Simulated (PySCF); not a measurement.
Gas-phase reaction: 2 AlBr + 2 O → Br2 + Al2O2

Energies from PySCF (xtb for GFN2), thermal terms from the rigid-rotor harmonic-oscillator model, ideal gas at 1 bar. The comparison is the NASA 1993 polynomial table, which mixes measured and estimated data. After a fit of one offset per element over all species, the range-separated, M06-2X, PBE0/def2-QZVP and CCSD(T)/def2-TZVPP enthalpies, where run, lie to one side of the table for AlBr (-34 kJ/mol), Al2O2 (+36 kJ/mol): a fault of the table's entry, another state or a shared error of the levels is possible; this was not checked at source. † marks an energy on the PBE0/def2-TZVP geometry and frequencies; other levels use their own. Open shells (unrestricted): O (multiplicity 3); the rest are closed-shell singlets. GFN2 has no spin-polarisation term. Spin-orbit splitting is ignored; it lowers the true energy and changes the entropy of O. Br: all electrons, no relativistic terms. Strong static correlation: Al2O2. The table's entry may be an old estimate for AlBr, Al2O2 (not checked at source).

GFN2-xTB gives ΔH°(298 K) = -1788.7 kJ.

### Question
What does r2SCAN/def2-TZVP† give, and where does the table lie?

### Answer
r2SCAN/def2-TZVP†: -856.5 kJ. Table: -893.8 kJ.
